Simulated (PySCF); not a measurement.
Gas-phase reaction: H₃SiOCH₃ + CO₂ = vinylsilane + 3 O

Method: PySCF energies plus ideal-gas RRHO corrections (1 bar). † marks an energy on the PBE0/def2-TZVP geometry and frequencies. CCSD(T) freezes the core. Open shells (unrestricted): O (multiplicity 3, electronic degeneracy 9); the rest are closed-shell singlets. Spin-orbit splitting is ignored; it lowers the true energy and changes the entropy of O. CCSD(T) isn't extrapolated to the basis-set limit; its ΔH°(298 K) is 1373.9 kJ in def2-SVP and 1426.0 kJ in def2-TZVPP. The harmonic model lacks anharmonicity and excited electronic states, which grow with temperature; levels with a mode under 35 cm⁻¹ are left out. Internal rotation in H₃SiOCH₃, vinylsilane is treated as a harmonic vibration of one conformer, which makes the entropy rough.

ΔH° and ΔS° at 298 K: BLYP/def2-TZVP† 1524 kJ, 259 J/K; CCSD(T)/def2-TZVPP† 1426 kJ, 259 J/K; M06-2X/def2-TZVP† 1495 kJ, 259 J/K; ωB97M-V/def2-TZVP† 1485 kJ, 259 J/K; ωB97X-V/def2-TZVP† 1486 kJ, 259 J/K.

With the heat capacities included, give log10 K (1 bar) at 600, 800, 1800, 2000, 2500 K from BLYP/def2-TZVP†, CCSD(T)/def2-TZVPP†, M06-2X/def2-TZVP†, ωB97M-V/def2-TZVP†, ωB97X-V/def2-TZVP†.


| T (K) | BLYP/def2-TZVP† | CCSD(T)/def2-TZVPP† | M06-2X/def2-TZVP† | ωB97M-V/def2-TZVP† | ωB97X-V/def2-TZVP† |
|---|---|---|---|---|---|
| 600 | -118.9 | -110.3 | -116.4 | -115.5 | -115.6 |
| 800 | -85.5 | -79.1 | -83.7 | -83.0 | -83.0 |
| 1800 | -29.8 | -26.9 | -28.9 | -28.6 | -28.7 |
| 2000 | -25.3 | -22.7 | -24.5 | -24.3 | -24.3 |
| 2500 | -17.2 | -15.2 | -16.6 | -16.4 | -16.4 |
